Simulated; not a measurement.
Predicting one run from its neighbours: the energy against the cutoff, ZnO (P3m1, 4 atoms in the cell)

```yaml
crystal:
  lattice:
    - [1.62987, -2.82303, 0.00000]
    - [1.62987, 2.82303, 0.00000]
    - [0.00000, 0.00000, 5.22563]
  atoms:
    - { symbol: Zn, position: [0.66667, 0.33333, 0.50957] }
    - { symbol: Zn, position: [0.33333, 0.66667, 0.00000] }
    - { symbol: O, position: [0.66667, 0.33333, 0.88200] }
    - { symbol: O, position: [0.33333, 0.66667, 0.38200] }
```

Computed with PBE (plane waves, PAW).

Base settings: basis.ecutwfc = 30.9 Ry; kpoints.mp_grid.grid = 9 9 5; hamiltonian.xc = pbe; hamiltonian.pseudopotentials = {kind: paw} (the program's default PAW files); scf.occupations.method = fermi_dirac; scf.occupations.width = 0.0015 Ry.

The last step of the ladder, which sets the zero, is basis.ecutwfc = 74.2 Ry.

The starting cell has typed, rounded lattice constants, without a prior relaxation at this level. Its lattice was rescaled by up to half a per cent. One atom was moved a little off its site on purpose.

An empirical form for the window shown: the miss falls exponentially with the largest wave vector, which goes as √cutoff: ln(ΔF) = a + b·√cutoff.

| basis.ecutwfc | √cutoff (√Ry) | F less the last step's (meV/atom) | ln of it |
|---|---|---|---|
| 18.4 Ry | 4.290 | 1356.98 | 7.213 |
| 21.7 Ry | 4.658 | 312.03 | 5.743 |
| 24.6 Ry | 4.960 | ? | ? |
| 27.9 Ry | 5.282 | 22.37 | 3.108 |
| 30.9 Ry | 5.559 | 5.86 | 1.768 |

Task: Fit the line to the 4 rows given and predict the withheld one.

Result: Means: x̄ = 4.9473, ȳ = 4.4580. Σ(x − x̄)(y − ȳ) = -4.280 and Σ(x − x̄)² = 1.002, so b = -4.272 and a = ȳ − b·x̄ = 25.593; ΔF halves for each 0.16 in √cutoff. The largest residual of the fitted rows is 0.080. At x = 4.960 the line gives 4.404, that is 81.8 meV/atom. The run gave 89.97 meV/atom, a miss of 8.17 meV/atom (9 %). The table is a window of a longer ladder. The rows were chosen because the form fits them, the withheld one included, so this shows the method and is no test of the form.

Left out of this page: 11 runs of the series outside the window shown, repeating another row's setting, or not comparable.

Keys are those of the program.
